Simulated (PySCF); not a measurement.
Gas-phase reaction: 2 AlH2Cl + C2H2 (acetylene) → 2 Al + 2 CH2Cl + 2 H

Energies from PySCF (xtb for GFN2), thermal terms from the rigid-rotor harmonic-oscillator model, ideal gas at 1 bar. † marks an energy on the PBE0/def2-TZVP geometry and frequencies; other levels use their own. CCSD(T) freezes the core. Open shells (unrestricted): Al (multiplicity 2, electronic degeneracy 6), CH2Cl (multiplicity 2), H (multiplicity 2); the rest are closed-shell singlets. GFN2 has no spin-polarisation term. Spin-orbit splitting is ignored; it lowers the true energy and changes the entropy of Al. AlH2Cl, CH2Cl: computed as isolated molecules; such fragments, hydroxides, amides, oligomers or adducts are transient or little studied in the gas. CCSD(T) isn't extrapolated to the basis-set limit; its ΔH°(298 K) is 1291.7 kJ in def2-SVP and 1311.8 kJ in def2-TZVPP. The harmonic model lacks anharmonicity and excited electronic states, which grow with temperature; levels with a mode under 35 cm⁻¹ are left out.

ΔH° and ΔS° at 298 K: CCSD(T)/def2-TZVPP† 1312 kJ, 345 J/K; GFN2-xTB 2069 kJ, 354 J/K; HF/def2-TZVP† 1068 kJ, 345 J/K.

Problem. With the heat capacities included, give log10 K (1 bar) at 500, 600, 1200, 1400, 2000 K from CCSD(T)/def2-TZVPP†, GFN2-xTB, HF/def2-TZVP†.

Solution. 
```json
[
 {"T (K)": "500", "CCSD(T)/def2-TZVPP†": "-118.9", "GFN2-xTB": "-197.5", "HF/def2-TZVP†": "-93.4"},
 {"T (K)": "600", "CCSD(T)/def2-TZVPP†": "-96.0", "GFN2-xTB": "-161.4", "HF/def2-TZVP†": "-74.8"},
 {"T (K)": "1200", "CCSD(T)/def2-TZVPP†": "-38.6", "GFN2-xTB": "-71.1", "HF/def2-TZVP†": "-28.0"},
 {"T (K)": "1400", "CCSD(T)/def2-TZVPP†": "-30.4", "GFN2-xTB": "-58.2", "HF/def2-TZVP†": "-21.3"},
 {"T (K)": "2000", "CCSD(T)/def2-TZVPP†": "-15.6", "GFN2-xTB": "-34.9", "HF/def2-TZVP†": "-9.3"}
]
```
